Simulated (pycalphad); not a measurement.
All values are pycalphad results on the COST 507 light-alloy database (1999) (1 atm), not direct measurements. No gas phase is included, though pure Zn would boil below 1177 °C. The data set is of 1999 and partly superseded. Diffusion is slow at the low end, where real alloys seldom reach equilibrium.

Cu-54.6Zn (at.%): equilibrium cooling sequence

| T (°C) | phases above | phases below |
|---|---|---|
| 851.7 | LIQUID | BCC_A2 + LIQUID |
| 840.3 | BCC_A2 + LIQUID | BCC_A2 |
| 786.7 | BCC_A2 | BCC_A2 + CUZN_GAMMA |
| 460.8 | BCC_A2 + CUZN_GAMMA | BCC_B2 + CUZN_GAMMA |

Changes were sought between steps of 20 K, so a narrower field can be missed.

Database names, with the compositions (at.%) that they take in these runs: CUZN_GAMMA: Zn 56-61 Cu 39-44. BCC_A2 is bcc; BCC_B2 is ordered bcc (B2).
